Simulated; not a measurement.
Input for the program: R-RI-MP2/cc-pVQZ on C2H8BN (SMILES CCBN). Files ending in .json are basis or fitting sets from the Basis Set Exchange.

Input for the program:
```yaml
crystal:
  periodic: [false, false, false]
  atoms:
    - {symbol: C, position_ang: [1.24269830, 0.74632709, -0.28145151]}
    - {symbol: C, position_ang: [0.60103607, -0.55788484, -0.76235314]}
    - {symbol: B, position_ang: [-0.91422418, -0.78678143, -0.40094767]}
    - {symbol: N, position_ang: [-1.65476880, 0.14509911, 0.32381435]}
    - {symbol: H, position_ang: [0.73036516, 1.61945373, -0.69468827]}
    - {symbol: H, position_ang: [1.20796288, 0.83032951, 0.80819907]}
    - {symbol: H, position_ang: [2.29141649, 0.81990563, -0.57607752]}
    - {symbol: H, position_ang: [1.16833107, -1.41629511, -0.37990363]}
    - {symbol: H, position_ang: [0.70040391, -0.64317597, -1.85222086]}
    - {symbol: H, position_ang: [-1.47719075, -1.78573666, -0.74661673]}
    - {symbol: H, position_ang: [-1.27304814, 1.01500952, 0.65938518]}
    - {symbol: H, position_ang: [-2.62298201, 0.01374943, 0.56255912]}
basis:
  gaussian:
    orbitals: cc-pVQZ
    fitting: {mean_field: def2-universal-JKFIT, correlation: cc-pVQZ-RIFIT.json}
magnetization: {spin_polarized: false}
correlation: {method: mp2, electrons: outside_noble_gas}
scf: {lower_state_search: off}
```

The head of its log:

```
WARN dft: RAYON_NUM_THREADS=1 ignored (pool sized by the plan → 1); use --threads N
Functional definition: HF
these checks for a lower state are left out or cut short: stability, starts, cluster_reference, orbital_swaps, neighbouring_geometries, increment
integrals: 0.72 GiB planned
446 factors; integrals over basis functions are off by at most 4.4e0 eV
mean field: 1.12 GiB planned
mean field evaluation 1: about -4339.8439 eV, gradient 4.3e1 eV
mean field evaluation 2: about -4343.2778 eV, gradient 2.0e1 eV
mean field evaluation 4: about -4344.1808 eV, gradient 8.3e-1 eV
mean field -4344.18300235 eV, -159.6457807434 hartree, gradient 2.3e-6 eV, S^2 0.000000; 0 other end points of the search recorded, 0 dependent functions left out
4 core orbitals not correlated
968 factors; their error is unknown
reference -4344.18300235 eV, -159.6457807434 hartree; 12, 12 occupied and 444, 444 virtual orbitals, 968 factors
```

Q: What total energy does the run end on?

A: -160.3656 hartree.
